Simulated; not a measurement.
System: Ge$_{2}$H$_{5}$, charge 0, doublet. Ge2H5 (SMILES [GeH2][GeH3], doublet).
B3LYP-D3(BJ)/def2-TZVP minimum from the program:
```xyz
7

Ge    -1.2399     0.0965    -0.0217
Ge     1.1908    -0.1205    -0.0047
H     -1.7119     1.4953    -0.4882
H     -1.8758    -0.1963     1.3592
H      1.5736    -1.5474     0.4233
H      1.8481     0.8796     0.9694
H      1.7371     0.1393    -1.4188
```
Charge 0, spin multiplicity 2.

Total energies in hartree. Radicals and triplets start from unrestricted determinants; spin-orbit coupling is neglected. Correlated methods leave the cores frozen (noble-gas shells, and filled d and f shells in the p block). No relativity. For partners of very few electrons the exact lower level stands in for a higher one.

```tsv
species	HF/cc-pVTZ	CCSD(T)/cc-pVTZ	HF/cc-pVQZ	CCSD(T)/cc-pVQZ	CCSDT(Q)/cc-pVTZ
1: Ge2H5 (SMILES [GeH2][GeH3], doublet)	-4153.69165	-4153.97137	-4153.69892	-4153.99215	-4153.97300
2: Ge (triplet)	-2075.36107	-2075.42794	-2075.36359	-2075.43284	-2075.42848
3: H (doublet)	-0.49981	-0.49981	-0.49995	-0.49995	-0.49981
```

Task: Work out the atomisation energy (electronic, to ground-state atoms) in kcal/mol: take Hartree-Fock from cc-pVQZ, extrapolate the CCSD(T) correlation energy as X^-3 (X = 3, 4), and add CCSDT(Q) - CCSD(T) in cc-pVTZ. 1 hartree = 627.51 kcal/mol.

Result: 
Species 1: correlation (64·(-0.29323) - 27·(-0.27972))/37 = -0.30309; step -0.00163; E1 = -4153.69892 + (-0.30309) + (-0.00163) = -4154.00364
Species 2: correlation (64·(-0.06925) - 27·(-0.06687))/37 = -0.07099; step -0.00054; E2 = -2075.36359 + (-0.07099) + (-0.00054) = -2075.43512
Species 3: correlation (64·(0.00000) - 27·(0.00000))/37 = 0.00000; step +0.00000; E3 = -0.49995 + (0.00000) + (+0.00000) = -0.49995
-1·E1 +2·E2 +5·E3 = 0.63365 hartree = 397.6 kcal/mol.
